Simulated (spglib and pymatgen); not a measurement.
An unreduced description of a crystal follows.

```cif
data_Cl2O2Pr2
_chemical_formula_sum 'Cl2 O2 Pr2'
_space_group_name_H-M_alt 'P 1'
_space_group_IT_number 1
_cell_length_a 7.95769
_cell_length_b 4.08497
_cell_length_c 5.77702
_cell_angle_alpha 135.000
_cell_angle_beta 68.716
_cell_angle_gamma 90.000
loop_
_space_group_symop_operation_xyz
  'x, y, z'
loop_
_atom_site_label
_atom_site_type_symbol
_atom_site_fract_x
_atom_site_fract_y
_atom_site_fract_z
_atom_site_occupancy
Cl1 Cl 0.37737 0.46474 0.14523 1
Cl2 Cl 0.12145 0.72066 0.90115 1
O1 O 0.74941 0.59270 0.27319 1
O2 O 0.74941 0.59270 0.77319 1
Pr1 Pr 0.92448 0.91763 0.59812 1
Pr2 Pr 0.57434 0.26777 0.44826 1
```

Q: Determine the space group and list the independent atoms.

A: Tetragonal, point group 4/mmm, Pearson symbol tP6; the primitive cell holds 6 atoms. Sites, in one of the equivalent choices of origin:

Space group P4/nmm, origin choice 1 (No. 129); a = 4.085 Å, b = 4.085 Å, c = 6.829 Å, α = 90.00°, β = 90.00°, γ = 90.00°

```json
[
 {"atom": "Pr", "site": "2c", "symmetry": "4mm", "x": "0.0000", "y": "0.5000", "z": "0.1751"},
 {"atom": "Cl", "site": "2c", "symmetry": "4mm", "x": "0.5000", "y": "0.0000", "z": "0.3720"},
 {"atom": "O", "site": "2a", "symmetry": "-4m2", "x": "0.0000", "y": "0.0000", "z": "0.0000"}
]
```

The structure is the DFT-relaxed one (GGA, GGA+U or r2SCAN) of Materials Project entry mp-27984. By spglib and pymatgen, symprec 0.01 Å.
